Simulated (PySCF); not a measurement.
Gas-phase reaction: In(CH3)2NH2 + C3H8 ⇌ In(CH3)3.NH3 + C2H4

Energies from PySCF, thermal terms from the rigid-rotor harmonic-oscillator model, ideal gas at 1 bar. † marks an energy on the PBE0/def2-TZVP geometry and frequencies; other levels use their own. MP2 and CCSD(T) freeze the core. All species are closed-shell singlets. B3LYP is the form with VWN-RPA correlation. In: scalar-relativistic def2 core potential, no spin-orbit coupling. Adducts (In(CH3)3.NH3) have no counterpoise correction, and HF, PBE, BLYP, B3LYP and PBE0 lack dispersion. Methyl groups turn as free rotors in In(CH3)2NH2. In(CH3)2NH2, In(CH3)3.NH3: computed as isolated molecules; such fragments, hydroxides, amides, oligomers or adducts are transient or little studied in the gas. MP2 isn't extrapolated to the basis-set limit; its ΔH°(298 K) is 78.3 kJ in def2-SVP and 76.5 kJ in def2-TZVPP. CCSD(T) isn't extrapolated to the basis-set limit. The harmonic model lacks anharmonicity and excited electronic states, which grow with temperature; levels with a mode under 35 cm⁻¹ are left out. Internal rotation in C3H8 is treated as a harmonic vibration of one conformer, which makes the entropy rough. Soft modes under 120 cm⁻¹ make the harmonic entropy rough for In(CH3)2NH2, In(CH3)3.NH3.

```csv
level,"ΔE electronic, kJ","ΔH°(298 K), kJ","ΔS°(298 K), J/K","ΔG°(1600 K), kJ"
B3LYP/def2-TZVP†,81,76,30,2
BLYP/def2-TZVP†,74,70,30,-4
CCSD(T)/def2-SVP†,72,68,30,-6
HF/def2-TZVP†,78,74,30,-1
M06-2X/def2-TZVP†,81,77,30,3
MP2/def2-TZVPP†,81,77,30,2
PBE/def2-TZVP†,89,85,30,10
PBE0/def2-TZVP,95,91,30,16
r2SCAN/def2-TZVP†,86,82,30,7
LDA/def2-TZVP†,106,102,30,28
ωB97X-V/def2-TZVP†,91,86,30,12
```
ΔH° is lowest at CCSD(T)/def2-SVP† and highest at LDA/def2-TZVP†. No reference value is set beside these.
